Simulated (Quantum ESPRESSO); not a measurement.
# Electric field gradients in Sr(Li2P)2

```
Li4SrP2
1.0
    2.13692     1.23375     7.84468
   -2.13692     1.23375     7.84468
    0.00000    -2.46750     7.84468
Li Sr P
4 1 2
Direct
  0.42983   0.42983   0.42983
  0.57017   0.57017   0.57017
  0.13798   0.13798   0.13798
  0.86202   0.86202   0.86202
  0.00000   0.00000   0.00000
  0.75453   0.75453   0.75453
  0.24547   0.24547   0.24547
```
The cell comes from the Materials Project (a computed structure). It is Sr(Li2P)2 in R-3m; whether this form has been observed was not checked. Stability against distortions was not tested.

Computed: field gradients by a PBE PAW density (pw.x of a modified build of Quantum ESPRESSO, JTH datasets) with the all-electron reconstruction of Petrilli and co-workers, 20 Ha, k-mesh 6×6×6 through Γ.

```json
[
 {"site": "Li1 (atoms 1, 2)", "site symmetry": "3m", "Vzz (a.u.)": "0.035", "η_Q": "0.00", "∣C_Q∣ (MHz)": "0.33 (⁷Li)"},
 {"site": "Li2 (atoms 3, 4)", "site symmetry": "3m", "Vzz (a.u.)": "under 0.02", "η_Q": "–", "∣C_Q∣ (MHz)": "under 0.19 (⁷Li)"},
 {"site": "Sr (atom 5)", "site symmetry": "-3m", "Vzz (a.u.)": "-0.233", "η_Q": "0.00", "∣C_Q∣ (MHz)": "16.7 (⁸⁷Sr)"},
 {"site": "P (atoms 6, 7)", "site symmetry": "3m", "Vzz (a.u.)": "0.139", "η_Q": "0.00", "∣C_Q∣ (MHz)": "–"}
]
```

Quadrupole moments taken as inputs (sizes, barn, from the tables of PySCF and pymatgen): ⁷Li 0.0401, ⁸⁷Sr 0.305.

Principal values are ordered |Vxx| ≤ |Vyy| ≤ |Vzz|, η = (Vxx − Vyy)/Vzz, and C_Q = eQVzz/h is given by its size. Cores are frozen. Against all-electron runs on small test molecules, this scheme's |Vzz| missed by +6 % on Li. Sr, P had no test against all-electron runs. Static lattice: thermal averaging is not included.
